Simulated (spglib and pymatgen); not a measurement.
Space group P-3m1 (No. 164); a = b = 3.481 Å, c = 6.049 Å, α = β = 90.00°, γ = 120.00°

```json
[
 {"atom": "Li", "site": "1b", "symmetry": "-3m.", "x": "0.0000", "y": "0.0000", "z": "0.5000"},
 {"atom": "V", "site": "1a", "symmetry": "-3m.", "x": "0.0000", "y": "0.0000", "z": "0.0000"},
 {"atom": "S", "site": "2d", "symmetry": "3m.", "x": "0.6667", "y": "0.3333", "z": "0.2298"}
]
```

Task: Decompose the zone-centre vibrations into irreducible representations and say which are IR or Raman active.

Result: Point group -3m, 4 atoms in the primitive cell, 12 modes. Γ = A1g + Eg + 3A2u + 3Eu. Acoustic: A2u + Eu. IR active: 2A2u + 2Eu. Raman active: A1g + Eg. Silent: none. (Labels as in phonopy's character tables, standard setting.)

Structure: Materials Project mp-7543, relaxed with DFT. Analysis: spglib and pymatgen, 0.01 Å.
